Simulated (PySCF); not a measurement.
PySCF input for dichlorodifluoromethane (CCl2F2), SMILES FC(F)(Cl)Cl, TDDFT-B3LYP/def2-SVPD. The structure is a stationary point at PBE-D3(BJ)/def2-SVP.

```python
import numpy as np
from pyscf import gto, scf, dft, tdscf

mol = gto.M(
    atom='''
    F     0.00000000   -1.08439516    1.13144115
    C     0.00000000    0.00000000    0.34846049
    F     0.00000000    1.08439515    1.13144116
    Cl   -1.47225193    0.00000000   -0.66049129
    Cl    1.47225193    0.00000000   -0.66049129
    ''',
    basis='def2-SVPD',
    charge=0,
    spin=0,
    symmetry=True,
    max_memory=1600,
    verbose=4,
)
mf = dft.RKS(mol, xc='b3lyp').density_fit(auxbasis='def2-universal-jkfit')
mf.grids.level = 3
mf.conv_tol = 1e-9
mf.max_cycle = 100
mf.kernel()
mf.grids = dft.Grids(mol).set(level=1).build(with_non0tab=True)  # coarser grid for the response kernel
td = tdscf.TDDFT(mf)
td.singlet = True
td.nstates = 10
td.conv_tol = 1e-4
td.positive_eig_threshold = 1e-6
td.kernel(x0=td.get_init_guess(mf, 15))
td.analyze()
tt = tdscf.TDA(mf)
tt.singlet = False
tt.nstates = 4
tt.conv_tol = 1e-4
tt.positive_eig_threshold = 1e-6
tt.kernel(x0=tt.get_init_guess(mf, 9))
tt.analyze(verbose=3)
```

Program output:

```
PySCF version 2.14.0

[INPUT] verbose = 4
[INPUT] num. atoms = 5
[INPUT] num. electrons = 58
[INPUT] charge = 0
[INPUT] spin (= nelec alpha-beta = 2S) = 0
[INPUT] symmetry True subgroup None
[INPUT] Mole.unit = angstrom
[INPUT] Symbol           X                Y                Z      unit          X                Y                Z       unit  Magmom
[INPUT]  1 F      0.000000000000  -1.084395160000   1.131441150000 AA    0.000000000000  -2.049209863204   2.138113899563 Bohr   0.0
[INPUT]  2 C      0.000000000000   0.000000000000   0.348460490000 AA    0.000000000000   0.000000000000   0.658494891332 Bohr   0.0
[INPUT]  3 F      0.000000000000   1.084395150000   1.131441160000 AA    0.000000000000   2.049209844307   2.138113918460 Bohr   0.0
[INPUT]  4 Cl    -1.472251930000   0.000000000000  -0.660491290000 AA   -2.782152934062   0.000000000000  -1.248147645761 Bohr   0.0
[INPUT]  5 Cl     1.472251930000   0.000000000000  -0.660491290000 AA    2.782152934062   0.000000000000  -1.248147645761 Bohr   0.0

nuclear repulsion = 301.413263243228
point group symmetry = C2v
symmetry origin: [ 0.00000000e+00 -2.93233361e-09 -4.23559290e-09]
symmetry axis x: [1. 0. 0.]
symmetry axis y: [0.00000000e+00 1.00000000e+00 2.42818776e-10]
symmetry axis z: [ 0.00000000e+00 -2.42818532e-10  1.00000000e+00]
num. orbitals of irrep A1 = 45
num. orbitals of irrep A2 = 17
num. orbitals of irrep B1 = 30
num. orbitals of irrep B2 = 28
number of shells = 48
number of NR pGTOs = 186
number of NR cGTOs = 120
basis = def2-SVPD
ecp = {}


[settings echo left out]
init E= -1158.3409362144
HOMO (B1) = -0.343635924039839  LUMO (A1) = -0.0420962016354083  gap/eV = 8.20531
cycle= 1 E= -1157.61102943621  delta_E= 0.73  |g|= 0.852  |ddm|= 2.76
HOMO (B1) = -0.345449385260811  LUMO (A1) = -0.136303636450572  gap/eV = 5.69115
cycle= 2 E= -1157.26381041083  delta_E= 0.347  |g|= 1.63  |ddm|=  2.1
HOMO (B1) = -0.339426629970816  LUMO (A1) = -0.0545788079788085  gap/eV = 7.75110
cycle= 3 E= -1157.76096341846  delta_E= -0.497  |g|= 0.0439  |ddm|= 1.41
HOMO (B1) = -0.343110135963351  LUMO (A1) = -0.0568242957303937  gap/eV = 7.79023
cycle= 4 E= -1157.7610342685  delta_E= -7.09e-05  |g|= 0.0358  |ddm|= 0.093
HOMO (B1) = -0.3424519958812  LUMO (A1) = -0.0542477968087862  gap/eV = 7.84244
cycle= 5 E= -1157.76134103969  delta_E= -0.000307  |g|= 0.00859  |ddm|= 0.0479
HOMO (B1) = -0.341804136146944  LUMO (A1) = -0.0539456858593041  gap/eV = 7.83303
cycle= 6 E= -1157.76135439229  delta_E= -1.34e-05  |g|= 0.000998  |ddm|= 0.00888
HOMO (B1) = -0.34196755994082  LUMO (A1) = -0.0540333583046486  gap/eV = 7.83509
cycle= 7 E= -1157.76135462824  delta_E= -2.36e-07  |g|= 0.000175  |ddm|= 0.00212
HOMO (B1) = -0.34195105603254  LUMO (A1) = -0.0540233162486818  gap/eV = 7.83491
cycle= 8 E= -1157.76135463737  delta_E= -9.12e-09  |g|= 5.04e-05  |ddm|= 0.00038
HOMO (B1) = -0.341953464391502  LUMO (A1) = -0.0540272742130838  gap/eV = 7.83487
cycle= 9 E= -1157.76135463809  delta_E= -7.24e-10  |g|= 8.18e-06  |ddm|= 7.97e-05
HOMO (B1) = -0.341955017545595  LUMO (A1) = -0.054027832960978  gap/eV = 7.83490
Extra cycle  E= -1157.76135463809  delta_E= -3.41e-12  |g|= 8.83e-06  |ddm|= 2.03e-05
converged SCF energy = -1157.76135463809
tot grids = 28416
Overwritten attributes  positive_eig_threshold  of <class 'pyscf.tdscf.rks.TDDFT'>


******** <class 'pyscf.tdscf.rks.TDDFT'> for <class 'pyscf.df.df_jk.DFSymAdaptedRKS'> ********
nstates = 10 singlet
deg_eia_thresh = 1.000e-03
wfnsym = None
conv_tol = 0.0001
eigh lindep = 1e-12
eigh level_shift = 0
eigh max_cycle = 100


Excitation energies (eV)
[6.59457262 6.82995851 7.27464816 7.58690996 7.90181376 8.1423835
 8.53802192 8.82239379 8.93288968 9.15199075]

** Singlet excitation energies and oscillator strengths **
Excited State   1:   B1      6.59457 eV    188.01 nm  f=0.0214
      29 -> 30       -0.69838
Excited State   2:   A2      6.82996 eV    181.53 nm  f=0.0000
      28 -> 30       -0.70200
Excited State   3:   B2      7.27465 eV    170.43 nm  f=0.0002
      27 -> 30        0.69387
      28 -> 31       -0.12388
Excited State   4:   A1      7.58691 eV    163.42 nm  f=0.0005
      26 -> 30        0.53764
      29 -> 31        0.45265
Excited State   5:   A1      7.90181 eV    156.91 nm  f=0.0006
      26 -> 30       -0.45557
      29 -> 31        0.53831
Excited State   6:   B2      8.14238 eV    152.27 nm  f=0.0009
      27 -> 30       -0.12548
      28 -> 31       -0.69244
Excited State   7:   A2      8.53802 eV    145.21 nm  f=0.0000
      27 -> 31        0.69878
Excited State   8:   B1      8.82239 eV    140.53 nm  f=0.0160
      25 -> 30       -0.42545
      26 -> 31        0.54684
      29 -> 32        0.10985
Excited State   9:   B1      8.93289 eV    138.80 nm  f=0.0186
      25 -> 30        0.10429
      29 -> 32        0.68923
Excited State  10:  ???      9.15199 eV    135.47 nm  f=0.2103
      25 -> 30       -0.49419
      26 -> 31       -0.41123
      28 -> 35       -0.19287
      28 -> 36        0.11763
      29 -> 34       -0.11006

** Transition electric dipole moments (AU) **
state          X           Y           Z        Dip. S.      Osc.
  1        -0.3637     -0.0000     -0.0000      0.1323      0.0214
  2        -0.0000      0.0000     -0.0000      0.0000      0.0000
  3         0.0000      0.0309      0.0000      0.0010      0.0002
  4         0.0000      0.0000      0.0500      0.0025      0.0005
  5        -0.0000      0.0000      0.0562      0.0032      0.0006
  6         0.0000      0.0666      0.0000      0.0044      0.0009
  7         0.0000      0.0000     -0.0000      0.0000      0.0000
  8         0.2724      0.0000      0.0000      0.0742      0.0160
  9         0.2917     -0.0000     -0.0000      0.0851      0.0186
 10         0.9685     -0.0000     -0.0000      0.9380      0.2103

** Transition velocity dipole moments (imaginary part, AU) **
state          X           Y           Z        Dip. S.      Osc.
  1        -0.0895      0.0000      0.0000      0.0080      0.0221
  2        -0.0000      0.0000      0.0000      0.0000      0.0000
  3        -0.0000      0.0120     -0.0000      0.0001      0.0004
  4        -0.0000     -0.0000      0.0181      0.0003      0.0008
  5         0.0000      0.0000      0.0179      0.0003      0.0007
  6        -0.0000      0.0253     -0.0000      0.0006      0.0014
  7        -0.0000      0.0000     -0.0000      0.0000      0.0000
  8         0.0945     -0.0000     -0.0000      0.0089      0.0184
  9         0.0921     -0.0000     -0.0000      0.0085      0.0172
 10         0.3280      0.0000      0.0000      0.1076      0.2132

** Transition magnetic dipole moments (imaginary part, AU) **
state          X           Y           Z
  1        -0.0000      1.0988     -0.0000
  2        -0.0000     -0.0000      0.7702
  3         0.3503      0.0000      0.0000
  4        -0.0000      0.0000      0.0000
  5         0.0000     -0.0000      0.0000
  6         0.4194      0.0000      0.0000
  7        -0.0000     -0.0000      0.2463
  8         0.0000      0.5345      0.0000
  9         0.0000      1.1722     -0.0000
 10        -0.0000      0.1271     -0.0000
Overwritten attributes  positive_eig_threshold  of <class 'pyscf.tdscf.rks.TDA'>


******** <class 'pyscf.tdscf.rks.TDA'> for <class 'pyscf.df.df_jk.DFSymAdaptedRKS'> ********
nstates = 4 triplet
deg_eia_thresh = 1.000e-03
wfnsym = None
conv_tol = 0.0001
eigh lindep = 1e-12
eigh level_shift = 0
eigh max_cycle = 100


Excitation energies (eV)
[5.86809332 6.19550927 6.53664367 6.72455242]

** Triplet excitation energies and oscillator strengths **
Excited State   1:   B1      5.86809 eV    211.29 nm  f=0.0000
Excited State   2:   A2      6.19551 eV    200.12 nm  f=0.0000
Excited State   3:   B2      6.53664 eV    189.68 nm  f=0.0000
Excited State   4:   A1      6.72455 eV    184.38 nm  f=0.0000
```

The calculation finished and met its thresholds.
